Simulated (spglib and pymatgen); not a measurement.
## MnP4: one structure

This cell was written in a non-standard basis with a shifted origin.

```
MnP4
1.0
   -1.53343     2.40928   -10.15305
    4.71204     8.91813     6.88274
    1.70631     0.78867    -5.54874
Mn P
4 16
Cartesian
  2.36678   5.81692   1.38645
  2.00937   4.32392  -6.27542
  0.40450   2.47401  -7.87114
  3.58001   8.28216   0.38908
  4.03408   8.67877  -3.35656
  3.86712  10.51013  -8.48233
  0.72102   4.10338  -4.46671
  0.27931   4.68260  -7.63602
  3.66622   6.15467  -0.40927
  1.67584   4.05745  -2.40973
  3.53150   9.58319  -6.43951
 -0.08044   2.05174  -4.12364
  2.11928   3.60281   0.72971
  4.91627   9.10383  -1.33243
  2.69897   6.05474  -2.43763
  2.53162   7.84331  -7.41023
  2.25336   6.59883  -5.56428
  0.27543   3.43654 -14.74926
  0.76001   2.51916 -11.71707
  0.46778   1.28440  -1.00520
```

Determine the space group and list the independent atoms.

Monoclinic, point group m, Pearson symbol mS40; the primitive cell holds 20 atoms. Sites, in one of the equivalent choices of origin:

Space group Cc (No. 9); a = 5.1037 Å, b = 10.5471 Å, c = 10.8823 Å, α = γ = 90.00°, β = 93.75°

```csv
atom,site,symmetry,x,y,z
Mn,4a,1,0.2875,0.7279,0.0241
Mn,4a,1,0.0063,0.1002,0.2461
P,4a,1,0.3091,0.2531,0.3056
P,4a,1,0.2023,0.2465,0.7251
P,4a,1,0.2177,0.4447,0.2241
P,4a,1,0.3181,0.0502,0.7886
P,4a,1,0.0816,0.0721,0.0489
P,4a,1,0.4884,0.6156,0.4583
P,4a,1,0.0921,0.3800,0.0343
P,4a,1,0.4768,0.0819,0.9834
```

Structure: Materials Project mp-1105127, relaxed with DFT. Worked out with spglib and pymatgen to 0.01 Å.
